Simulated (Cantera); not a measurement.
What does this Cantera script print?

```python
import numpy as np
import cantera as ct

gas_names = """
    O2 F2
""".split()
cond_names = """
    Li(L) LiF(L) Li2O(s)
""".split()


# ... load() reads the species with a 1 bar reference pressure and builds the phases ...
species = {s.name: s for s in load("nasa_gas.yaml", gas_names) + load("nasa_condensed.yaml", cond_names)}
T = 1725
g = {n: (s.thermo.h(T) - T * s.thermo.s(T)) / (ct.gas_constant * T * np.log(10)) for n, s in species.items()}
valid = cond_names  # the entries whose range holds T


def stable(la, lb):
    # potentials (over RT ln 10) of the two non-metals from log10 p(O2) and log10 p(F2) in bar
    mu = {}
    mu["O"] = (g["O2"] + la) / 2
    mu["F"] = (g["F2"] + lb) / 2
    cost = {}
    for n in valid:
        c = species[n].composition
        cost[n] = (g[n] - sum(c.get(e, 0) * m for e, m in mu.items())) / c["Li"]
    return min(cost, key=cost.get)


results = []
for lb in [0, -1.9, -3.8, -5.7, -7.6, -9.5, -11.4, -13.3, -15.2, -17.1, -19]:
    row = [stable(la, lb) for la in [-18, -16.9, -15.9, -14.8, -13.8, -12.7, -11.6, -10.6, -9.5, -8.5, -7.4, -6.4, -5.3, -4.2, -3.2, -2.1, -1.1, 0]]
    results.append(row)
    print(f"{lb:6.1f}  " + " ".join(f"{valid.index(n):x}" for n in row))
print("key: " + ", ".join(f"{i:x} {n}" for i, n in enumerate(valid)))
```

It prints:

```
   0.0  1 1 1 1 1 1 1 1 1 1 1 1 1 1 1 1 1 1
  -1.9  1 1 1 1 1 1 1 1 1 1 1 1 1 1 1 1 1 1
  -3.8  1 1 1 1 1 1 1 1 1 1 1 1 1 1 1 1 1 1
  -5.7  1 1 1 1 1 1 1 1 1 1 1 1 1 1 1 1 1 1
  -7.6  1 1 1 1 1 1 1 1 1 1 1 1 1 1 1 1 1 1
  -9.5  1 1 1 1 1 1 1 1 1 1 1 1 1 1 1 1 1 1
 -11.4  1 1 1 1 1 1 1 1 1 1 1 1 1 1 1 1 1 1
 -13.3  1 1 1 1 1 1 1 1 1 1 1 1 1 1 1 1 1 1
 -15.2  1 1 1 1 1 1 1 1 1 1 1 1 1 1 1 1 1 1
 -17.1  1 1 1 1 1 1 1 1 1 1 1 1 1 1 1 1 1 1
 -19.0  1 1 1 1 1 1 1 1 1 1 1 1 1 1 2 2 2 2
key: 0 Li(L), 1 LiF(L), 2 Li2O(s)
```

Standard-state values (1 bar) from the NASA 1993 polynomials, evaluated with Cantera. Not in the tables: the peroxide.
